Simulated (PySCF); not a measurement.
Gas-phase reaction: 3 SnH₂F₂ + 2 Cl = SnH₂Cl₂ + 2 SnF₃ + 2 H₂

Method: PySCF energies plus ideal-gas RRHO corrections (1 bar). † marks an energy on the PBE0/def2-TZVP geometry and frequencies. MP2 and CCSD(T) freeze the core. Open shells (unrestricted): Cl (multiplicity 2, electronic degeneracy 6), SnF₃ (multiplicity 2); the rest are closed-shell singlets. Spin-orbit splitting is ignored; it lowers the true energy and changes the entropy of Cl. B3LYP is the form with VWN-RPA correlation. Sn: scalar-relativistic def2 core potential, no spin-orbit coupling. SnH₂F₂, SnH₂Cl₂, SnF₃: computed as isolated molecules; such fragments, hydroxides, amides, oligomers or adducts are transient or little studied in the gas. MP2 isn't extrapolated to the basis-set limit; its ΔH°(298 K) is -339.2 kJ in def2-SVP and -388.5 kJ in def2-TZVPP. CCSD(T) isn't extrapolated to the basis-set limit; its ΔH°(298 K) is -301.8 kJ in def2-SVP and -343.0 kJ in def2-TZVPP. The harmonic model lacks anharmonicity and excited electronic states, which grow with temperature; levels with a mode under 35 cm⁻¹ are left out. Soft modes under 120 cm⁻¹ make the harmonic entropy rough for SnH₂Cl₂.

ΔH° and ΔS° at 298 K: B3LYP/def2-TZVP† -385 kJ, -5 J/K; BLYP/def2-TZVP† -419 kJ, -5 J/K; CCSD(T)/def2-SVP† -302 kJ, -5 J/K; CCSD(T)/def2-TZVPP† -343 kJ, -5 J/K; MP2/def2-TZVPP† -388 kJ, -5 J/K.

Task: With the heat capacities included, give log10 K (1 bar) at 600, 800, 1400, 1600, 2000 K from B3LYP/def2-TZVP†, BLYP/def2-TZVP†, CCSD(T)/def2-SVP†, CCSD(T)/def2-TZVPP†, MP2/def2-TZVPP†.

Result: 
```csv
T (K),B3LYP/def2-TZVP†,BLYP/def2-TZVP†,CCSD(T)/def2-SVP†,CCSD(T)/def2-TZVPP†,MP2/def2-TZVPP†
600,33.4,36.3,26.2,29.8,33.7
800,25.1,27.3,19.7,22.4,25.3
1400,14.4,15.6,11.2,12.8,14.5
1600,12.5,13.6,9.8,11.1,12.6
2000,9.9,10.8,7.7,8.8,10.0
```
